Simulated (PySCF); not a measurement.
Gas-phase reaction: P2 + 6 H → 2 PH3

Method: PySCF energies (xtb for GFN2) plus ideal-gas RRHO corrections (1 bar). Table values come from the NASA 1993 polynomials. † marks an energy on the PBE0/def2-TZVP geometry and frequencies; other levels use their own. CCSD(T) freezes the core. 6-31G* has spherical d functions here. Open shells (unrestricted): H (multiplicity 2); the rest are closed-shell singlets. GFN2 has no spin-polarisation term. B3LYP is the form with VWN-RPA correlation. CCSD(T) isn't extrapolated to the basis-set limit. The table's entry may be an old estimate for P2 (not checked at source).

```csv
level,"ΔH°(298 K), kJ"
table,-1440.8
B3LYP/6-31G*,(withheld)
B3LYP/def2-TZVP†,-1465.3
BLYP/def2-TZVP†,-1425.0
CCSD(T)/def2-SVP†,-1375.6
GFN2-xTB,(withheld)
HF/def2-TZVP†,(withheld)
PBE/def2-SVP,(withheld)
PBE0/def2-QZVP†,-1424.9
ωB97X-V/def2-TZVP†,-1473.5
```

Fill in the missing entries.


- B3LYP/6-31G*, ΔH°(298 K), kJ: -1452.8
- GFN2-xTB, ΔH°(298 K), kJ: -1719.1
- HF/def2-TZVP†, ΔH°(298 K), kJ: -1182.1
- PBE/def2-SVP, ΔH°(298 K), kJ: -1395.1
